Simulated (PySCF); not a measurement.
CF$_{3}$I, triplet, at the geometry of the source list (a higher spin typed on purpose: for a closed-shell molecule this is an excited state) (all electrons, no relativity); BHANDHLYP/STO-3G in PySCF.

Here is a job for PySCF.
```python
from pyscf import gto, scf, dft

mol = gto.Mole()
mol.atom = '''
    F    -0.627000    1.209400   -0.234200
    C    -0.153100   -0.002500   -0.006600
    F    -0.659100   -0.440200    1.132400
    F    -0.562700   -0.798900   -0.977500
    I     2.001800    0.032300    0.086000
'''
mol.basis = 'sto-3g'
mol.charge = 0
mol.spin = 2
mol.verbose = 4
mol.build()

mf = dft.UKS(mol)
mf.xc = 'bhandhlyp'
mf.kernel()
```

Output, abridged:

```
PySCF version 2.14.0

[INPUT] verbose = 4
[INPUT] num. atoms = 5
[INPUT] num. electrons = 86
[INPUT] charge = 0
[INPUT] spin (= nelec alpha-beta = 2S) = 2
[INPUT] symmetry False subgroup None
[INPUT] Mole.unit = angstrom
[INPUT] Symbol           X                Y                Z      unit          X                Y                Z       unit  Magmom
[INPUT]  1 F     -0.627000000000   1.209400000000  -0.234200000000 AA   -1.184858280102   2.285434775049  -0.442573858373 Bohr   0.0
[INPUT]  2 C     -0.153100000000  -0.002500000000  -0.006600000000 AA   -0.289317069671  -0.004724315311  -0.012472192422 Bohr   0.0
[INPUT]  3 F     -0.659100000000  -0.440200000000   1.132400000000 AA   -1.245518488701  -0.831857440034   2.139925863457 Bohr   0.0
[INPUT]  4 F     -0.562700000000  -0.798900000000  -0.977500000000 AA   -1.063348890293  -1.509702200915  -1.847207286762 Bohr   0.0
[INPUT]  5 I      2.001800000000   0.032300000000   0.086000000000 AA    3.782853756154   0.061038153823   0.162516446713 Bohr   0.0

nuclear repulsion = 464.227377148337
number of shells = 23
number of NR pGTOs = 141
number of NR cGTOs = 47
basis = sto-3g
ecp = {}

******** <class 'pyscf.dft.uks.UKS'> ********
method = UKS
initial guess = minao
damping factor = 0
level_shift factor = 0
DIIS = <class 'pyscf.scf.diis.CDIIS'>
diis_start_cycle = 1
diis_space = 8
diis_damp = 0
SCF conv_tol = 1e-09
SCF conv_tol_grad = None
SCF max_cycles = 50
direct_scf = True
direct_scf_tol = 1e-13
number electrons alpha = 44  beta = 42
XC library pyscf.dft.libxc version 7.1.2
    S. Lehtola, C. Steigemann, M. J. T. Oliveira, and M. A. L. Marques,  SoftwareX 7, 1–5 (2018)
XC functionals = bhandhlyp
    A. D. Becke,  J. Chem. Phys. 98, 1372 (1993)
    Defined through Gaussian implementation.
radial grids:
    Treutler-Ahlrichs [JCP 102, 346 (1995); DOI:10.1063/1.469408] (M4) radial grids

becke partition: Becke, JCP 88, 2547 (1988); DOI:10.1063/1.454033
pruning grids: <function nwchem_prune>
grids dens level: 3
symmetrized grids: False
atomic radii adjust function: <function treutler_atomic_radii_adjust>
small_rho_cutoff = 0
Set gradient conv threshold to 3.16228e-05
tot grids = 78864
init E= -7164.60702019152

cycle= 1 E= -7185.40776903933  delta_E= -20.8  |g|= 0.36  |ddm|=  2.7

cycle= 2 E= -7185.48836661404  delta_E= -0.0806  |g|= 0.206  |ddm|= 0.836

cycle= 3 E= -7185.51533910846  delta_E= -0.027  |g|= 0.0271  |ddm|= 0.272

cycle= 4 E= -7185.51625835651  delta_E= -0.000919  |g|= 0.00642  |ddm|= 0.0771

cycle= 5 E= -7185.51636079093  delta_E= -0.000102  |g|= 0.00158  |ddm|= 0.0343

cycle= 6 E= -7185.51637135947  delta_E= -1.06e-05  |g|= 0.000687  |ddm|= 0.0118

cycle= 7 E= -7185.51637997237  delta_E= -8.61e-06  |g|= 0.000882  |ddm|= 0.0101

cycle= 8 E= -7185.51637460572  delta_E= 5.37e-06  |g|= 0.000807  |ddm|= 0.00595

cycle= 9 E= -7185.51636003488  delta_E= 1.46e-05  |g|= 0.00014  |ddm|= 0.0313

cycle= 10 E= -7185.51635978811  delta_E= 2.47e-07  |g|= 1.6e-05  |ddm|= 0.00471

cycle= 11 E= -7185.51635978832  delta_E= -2.13e-10  |g|= 3.56e-06  |ddm|= 0.000132

Extra cycle  E= -7185.51635978835  delta_E= -2.55e-11  |g|= 1.72e-06  |ddm|= 1.28e-05
converged SCF energy = -7185.51635978835  <S^2> = 2.0034533  2S+1 = 3.0023013
```
